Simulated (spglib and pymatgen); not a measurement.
# Pr(SiAg)2: one structure

Pr(SiAg)₂: tetragonal, a = 4.2524 Å, b = 4.2524 Å, c = 10.6804 Å, α = 90.00°, β = 90.00°, γ = 90.00°.

Task: Give the spacings of the planes (011) and (3 -1 -1) and the angle between them.

Result: d(011) = 3.951 Å, d(3 -1 -1) = 1.334 Å, angle between normals 109.7°; both lie in the zone [0 1 -1].

Task: Compute d for (111) and (203) and their interplanar angle.

Result: d(111) = 2.894 Å, d(203) = 1.825 Å, angle between normals 43.7°; both lie in the zone [3 -1 -2].

Task: Compute d for (201) and (-2 1 3) and their interplanar angle.

Result: d(201) = 2.085 Å, d(-2 1 3) = 1.677 Å, angle between normals 133.0°; both lie in the zone [-1 -8 2].

The structure is the DFT-relaxed one (GGA, GGA+U or r2SCAN) of Materials Project entry mp-31203. Analysis: spglib and pymatgen, 0.01 Å.
